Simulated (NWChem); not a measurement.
```csv
,SMILES,formula,geometry optimised at
A,C=C[Si](F)(F)Cl,C2H3ClF2Si,PBE-D3(BJ)/def2-SVP
B,[Cl][Sn]([F])([Cl])[Cl],SnCl3F,PBE0/def2-SVP
C,[CH3][Mg][S]C,C2H6MgS,PBE0/def2-SVP
D,[CH3][In]([OH])[Br],CH4BrInO,PBE0/def2-SVP
```

Problem. Rank by dipole moment, lowest first, as NWChem gives it at PW6B95/def2-SVP; def2 core potentials past Kr. Flexible species stand in one conformer each, which need not be the lowest.

Solution. B (1.13 D), C (1.63 D), D (2.03 D), A (2.62 D)
